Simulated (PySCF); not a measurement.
Gas-phase reaction: 3 SiH2 + 2 C3H4 (propyne) ⇌ vinylsilane + 2 H3SiCCH

Method: PySCF energies (xtb for GFN2) plus ideal-gas RRHO corrections (1 bar). † marks an energy on the PBE0/def2-TZVP geometry and frequencies; other levels use their own. MP2 and CCSD(T) freeze the core. All species are closed-shell singlets. MP2 isn't extrapolated to the basis-set limit. CCSD(T) isn't extrapolated to the basis-set limit.

```json
[
 {"level": "BLYP/def2-TZVP†", "ΔH°(298 K), kJ": "-560"},
 {"level": "CCSD(T)/def2-SVP†", "ΔH°(298 K), kJ": "-564"},
 {"level": "GFN2-xTB", "ΔH°(298 K), kJ": "(withheld)"},
 {"level": "MP2/def2-SVP†", "ΔH°(298 K), kJ": "(withheld)"},
 {"level": "PBE0/def2-QZVP†", "ΔH°(298 K), kJ": "-610"},
 {"level": "PBE0/def2-SVP†", "ΔH°(298 K), kJ": "-590"},
 {"level": "PBE0/def2-TZVP", "ΔH°(298 K), kJ": "(withheld)"},
 {"level": "LDA/def2-TZVP†", "ΔH°(298 K), kJ": "-641"},
 {"level": "ωB97X-V/def2-TZVP†", "ΔH°(298 K), kJ": "(withheld)"}
]
```

Q: Complete the blanks.

A: 
- GFN2-xTB, ΔH°(298 K), kJ: -468
- MP2/def2-SVP†, ΔH°(298 K), kJ: -614
- PBE0/def2-TZVP, ΔH°(298 K), kJ: -609
- ωB97X-V/def2-TZVP†, ΔH°(298 K), kJ: -630
